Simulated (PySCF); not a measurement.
Gas-phase reaction: 2 CHCl2 + Cl2 + CH4 ⇌ 3 CH2Cl2

Method: PySCF energies plus ideal-gas RRHO corrections (1 bar). † marks an energy on the PBE0/def2-TZVP geometry and frequencies; other levels use their own. MP2 freezes the core. 6-31G* has spherical d functions here. Open shells (unrestricted): CHCl2 (multiplicity 2); the rest are closed-shell singlets. B3LYP is the form with VWN-RPA correlation. CHCl2: computed as isolated molecules; such fragments, hydroxides, amides, oligomers or adducts are transient or little studied in the gas. MP2 isn't extrapolated to the basis-set limit; its ΔH°(298 K) is -409.0 kJ in def2-SVP and -420.7 kJ in def2-TZVPP. The harmonic model lacks anharmonicity and excited electronic states, which grow with temperature; levels with a mode under 35 cm⁻¹ are left out.

```json
[
 {"level": "B3LYP/6-31G*", "ΔE electronic, kJ": "-402", "ΔH°(298 K), kJ": "-381", "ΔS°(298 K), J/K": "-160", "ΔG°(2000 K), kJ": "-53"},
 {"level": "MP2/def2-TZVPP†", "ΔE electronic, kJ": "-442", "ΔH°(298 K), kJ": "-421", "ΔS°(298 K), J/K": "-162", "ΔG°(2000 K), kJ": "-87"},
 {"level": "PBE0/def2-SVP†", "ΔE electronic, kJ": "-397", "ΔH°(298 K), kJ": "-376", "ΔS°(298 K), J/K": "-162", "ΔG°(2000 K), kJ": "-42"},
 {"level": "PBE0/def2-TZVP", "ΔE electronic, kJ": "-383", "ΔH°(298 K), kJ": "-362", "ΔS°(298 K), J/K": "-162", "ΔG°(2000 K), kJ": "-28"},
 {"level": "LDA/def2-TZVP†", "ΔE electronic, kJ": "-425", "ΔH°(298 K), kJ": "-404", "ΔS°(298 K), J/K": "-162", "ΔG°(2000 K), kJ": "-70"},
 {"level": "ωB97X-V/def2-TZVP†", "ΔE electronic, kJ": "-406", "ΔH°(298 K), kJ": "-385", "ΔS°(298 K), J/K": "-162", "ΔG°(2000 K), kJ": "-51"}
]
```
ΔH° is lowest at MP2/def2-TZVPP† and highest at PBE0/def2-TZVP. No reference value is set beside these.
